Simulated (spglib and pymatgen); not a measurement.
# CeGa₃Pd: one structure

```xyz
10
Lattice="3.1921 -5.1594 0.0000 3.1921 5.1594 0.0000 0.0000 0.0000 5.8510" Properties=species:S:1:pos:R:3 pbc="T T T"
Ce     3.1921     2.7706     4.3882
Ce     3.1921    -2.7706     1.4627
Ga     3.1921    -1.6891     4.3882
Ga     3.1921     1.6891     1.4627
Ga     4.5601     0.0000     0.0000
Ga     1.8241     0.0000     0.0000
Ga     1.8241     0.0000     2.9255
Ga     4.5601     0.0000     2.9255
Pd     3.1921    -4.1765     4.3882
Pd     3.1921     4.1765     1.4627
```

Question: Reduce this cell to its standard setting and name the space group.

Answer: Orthorhombic, point group mmm, Pearson symbol oS20; the primitive cell holds 10 atoms. Sites, in one of the equivalent choices of origin:

Space group Cmcm (No. 63); a = 6.384 Å, b = 10.319 Å, c = 5.851 Å, α = β = γ = 90.00°

| atom | site | symmetry | x | y | z |
|---|---|---|---|---|---|
| Ce | 4c | m2m | 0.0000 | 0.2315 | 0.2500 |
| Ga | 4c | m2m | 0.0000 | 0.6637 | 0.2500 |
| Ga | 8e | 2.. | 0.2857 | 0.0000 | 0.0000 |
| Pd | 4c | m2m | 0.0000 | 0.0953 | 0.7500 |

Coordinates from mp-1078348 of the Materials Project (computed, not measured). (spglib and pymatgen; tolerance 0.01 Å.)
